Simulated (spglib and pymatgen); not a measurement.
Space group P-1 (No. 2); a = 7.3628 Å, b = 7.7870 Å, c = 8.1004 Å, α = 111.22°, β = 105.40°, γ = 103.29°

| atom | site | symmetry | x | y | z |
|---|---|---|---|---|---|
| Rb | 2i | 1 | 0.1462 | 0.2963 | 0.2933 |
| Al | 2i | 1 | 0.2193 | 0.8174 | 0.2030 |
| Si | 2i | 1 | 0.2295 | 0.2014 | 0.8246 |
| Si | 2i | 1 | 0.6573 | 0.3957 | 0.1532 |
| Si | 2i | 1 | 0.6498 | 0.1595 | 0.3944 |
| O | 2i | 1 | 0.7159 | 0.3358 | 0.3292 |
| O | 2i | 1 | 0.4071 | 0.0515 | 0.2971 |
| O | 2i | 1 | 0.4101 | 0.2981 | 0.0393 |
| O | 2i | 1 | 0.2579 | 0.7260 | 0.3734 |
| O | 2i | 1 | 0.2711 | 0.3608 | 0.7365 |
| O | 2i | 1 | 0.7774 | 0.3326 | 0.0165 |
| O | 2i | 1 | 0.7649 | 0.0056 | 0.3207 |
| O | 2i | 1 | 0.0168 | 0.1539 | 0.8507 |

Q: Expand the sites to the full conventional cell.

A: 26 atoms, in fractional coordinates:

```
atom       x       y       z
----  ------  ------  ------
Rb    0.1462  0.2963  0.2933
Rb    0.8538  0.7037  0.7067
Al    0.2193  0.8174  0.2030
Al    0.7807  0.1826  0.7970
Si    0.2295  0.2014  0.8246
Si    0.7705  0.7986  0.1754
Si    0.3427  0.6043  0.8468
Si    0.6573  0.3957  0.1532
Si    0.3502  0.8405  0.6056
Si    0.6498  0.1595  0.3944
O     0.2841  0.6642  0.6708
O     0.7159  0.3358  0.3292
O     0.4071  0.0515  0.2971
O     0.5929  0.9485  0.7029
O     0.4101  0.2981  0.0393
O     0.5899  0.7019  0.9607
O     0.2579  0.7260  0.3734
O     0.7421  0.2740  0.6266
O     0.2711  0.3608  0.7365
O     0.7289  0.6392  0.2635
O     0.2226  0.6674  0.9835
O     0.7774  0.3326  0.0165
O     0.2351  0.9944  0.6793
O     0.7649  0.0056  0.3207
O     0.0168  0.1539  0.8507
O     0.9832  0.8461  0.1493
```

Coordinates from mp-1219605 of the Materials Project (computed, not measured). Analysis: spglib and pymatgen, 0.01 Å.
